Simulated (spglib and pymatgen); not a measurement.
PrLu₃: one structure

This cell was written in a non-standard basis with a shifted origin.

```cif
data_Lu6Pr2
_chemical_formula_sum 'Lu6 Pr2'
_space_group_name_H-M_alt 'P 1'
_space_group_IT_number 1
_cell_length_a 5.67854
_cell_length_b 7.16377
_cell_length_c 13.64569
_cell_angle_alpha 141.950
_cell_angle_beta 65.409
_cell_angle_gamma 90.000
loop_
_space_group_symop_operation_xyz
  'x, y, z'
loop_
_atom_site_label
_atom_site_type_symbol
_atom_site_fract_x
_atom_site_fract_y
_atom_site_fract_z
_atom_site_occupancy
Lu1 Lu 0.23924 0.89949 0.67899 1
Lu2 Lu 0.41241 0.87997 0.00582 1
Lu3 Lu 0.90265 0.89949 0.51558 1
Lu4 Lu 0.74899 0.87997 0.16923 1
Lu5 Lu 0.41241 0.38973 0.00582 1
Lu6 Lu 0.23924 0.38973 0.67899 1
Pr1 Pr 0.74249 0.38973 0.17574 1
Pr2 Pr 0.90915 0.38973 0.50907 1
```

Q: Reduce this cell to its standard setting and name the space group.

A: Hexagonal, point group 6/mmm, Pearson symbol hP8; the primitive cell holds 8 atoms. Sites, in one of the equivalent choices of origin:

Space group P6₃/mmc (No. 194); a = b = 7.164 Å, c = 5.679 Å, α = β = 90.00°, γ = 120.00°

| atom | site | symmetry | x | y | z |
|---|---|---|---|---|---|
| Pr | 2d | -6m2 | 0.6667 | 0.3333 | 0.2500 |
| Lu | 6h | mm2 | 0.1634 | 0.3268 | 0.2500 |

Coordinates from mp-978088 of the Materials Project (computed, not measured). Worked out with spglib and pymatgen to 0.01 Å.
